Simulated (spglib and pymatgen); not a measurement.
NaSmF$_{4}$ structure problem

Space group P1 (No. 1); a = 6.020 Å, b = 7.009 Å, c = 7.017 Å, α = 62.41°, β = 64.68°, γ = 64.67°

| atom | site | symmetry | x | y | z |
|---|---|---|---|---|---|
| Na | 1a | 1 | 0.6661 | 0.4856 | 0.1649 |
| Na | 1a | 1 | 0.6634 | 0.0064 | 0.6785 |
| Na | 1a | 1 | 0.3305 | 0.4269 | 0.9091 |
| Sm | 1a | 1 | 0.0027 | 0.9998 | 0.9977 |
| Sm | 1a | 1 | 0.9976 | 0.4990 | 0.5036 |
| Sm | 1a | 1 | 0.3357 | 0.9210 | 0.4092 |
| F | 1a | 1 | 0.3683 | 0.0069 | 0.0314 |
| F | 1a | 1 | 0.3659 | 0.5417 | 0.5007 |
| F | 1a | 1 | 0.5950 | 0.1663 | 0.1981 |
| F | 1a | 1 | 0.5916 | 0.7087 | 0.6595 |
| F | 1a | 1 | 0.0375 | 0.2790 | 0.3152 |
| F | 1a | 1 | 0.0459 | 0.8194 | 0.7705 |
| F | 1a | 1 | 0.2567 | 0.6253 | 0.1292 |
| F | 1a | 1 | 0.2761 | 0.1298 | 0.6244 |
| F | 1a | 1 | 0.9827 | 0.3812 | 0.8826 |
| F | 1a | 1 | 0.9767 | 0.8867 | 0.3838 |
| F | 1a | 1 | 0.7546 | 0.7351 | 0.2326 |
| F | 1a | 1 | 0.7532 | 0.2442 | 0.7460 |

With the formal charges Na +1, Sm +3, F -1, give the electrostatic site potentials and the Ewald energy per formula unit.

Ewald energy -68.46 eV per NaSmF4 (-6605 kJ/mol). Potentials: Na (1a at 0.666, 0.486, 0.165) -13.03 V, Na (1a at 0.663, 0.006, 0.679) -12.80 V, Na (1a at 0.331, 0.427, 0.909) -13.38 V, Sm (1a at 0.003, 0.000, 0.998) -26.73 V, Sm (1a at 0.998, 0.499, 0.504) -26.81 V, Sm (1a at 0.336, 0.921, 0.409) -26.80 V, F (1a at 0.368, 0.007, 0.031) 10.53 V, F (1a at 0.366, 0.542, 0.501) 10.39 V, F (1a at 0.595, 0.166, 0.198) 10.52 V, F (1a at 0.592, 0.709, 0.660) 10.48 V, F (1a at 0.038, 0.279, 0.315) 10.35 V, F (1a at 0.046, 0.819, 0.770) 10.59 V, F (1a at 0.257, 0.625, 0.129) 10.44 V, F (1a at 0.276, 0.130, 0.624) 12.12 V, F (1a at 0.983, 0.381, 0.883) 10.31 V, F (1a at 0.977, 0.887, 0.384) 12.28 V, F (1a at 0.755, 0.735, 0.233) 11.94 V, F (1a at 0.753, 0.244, 0.746) 10.58 V (zero of potential: the cell average). This is the point-charge term alone, without repulsion, polarisation or covalency.

Structure: Materials Project mp-1220915, relaxed with DFT. By spglib and pymatgen, symprec 0.01 Å.
